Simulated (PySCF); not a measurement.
**H2Al, SMILES `[AlH2]` (charge 0, multiplicity 2)**

Method: TPSSh-D3(BJ)/def2-TZVP // B3LYP-D3(BJ)/def2-TZVP in PySCF 2.14.0.

```yaml
highest_occupied_spin_orbital: -5.17 eV
dipole_moment: 0.42 D
total_energy: -243.5852 Ha
cost: very roughly 50 core-seconds
```

Bonds (Å): Al1–H2 1.599, Al1–H3 1.599. Bond angles (°): H2–Al1–H3 118.0.
Charge 0, spin multiplicity 2.
